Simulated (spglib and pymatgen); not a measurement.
Space group P2₁2₁2₁ (No. 19); a = 4.8306 Å, b = 5.8120 Å, c = 14.1643 Å, α = 90.00°, β = 90.00°, γ = 90.00°

```csv
atom,site,symmetry,x,y,z
Ba,4a,1,0.2696,0.1307,0.8386
Mn,4a,1,0.3386,0.1158,0.5841
F,4a,1,0.0035,0.1128,0.0123
F,4a,1,0.3061,0.1280,0.1768
F,4a,1,0.2985,0.6439,0.1585
F,4a,1,0.1439,0.3810,0.3352
F,4a,1,0.0458,0.1268,0.4980
```

Primitive lattice vectors (Å):
```
 4.8306   0.0000   0.0000
 0.0000   5.8120   0.0000
 0.0000   0.0000  14.1643
```

Task: Compute the reciprocal basis b1, b2, b3 (a_i·b_j = 2π δ_ij).

Result: rows in 1/Å:
```
1.3007  0.0000  0.0000
0.0000  1.0811  0.0000
0.0000  0.0000  0.4436
```

Zone volume 0.6238 Å⁻³.

Task: How many irreducible k-points remain of a Γ-centred 5×4×2 mesh, with time reversal?

Result: 18 of 40.

Coordinates from mp-540958 of the Materials Project (computed, not measured). By spglib and pymatgen, symprec 0.01 Å.
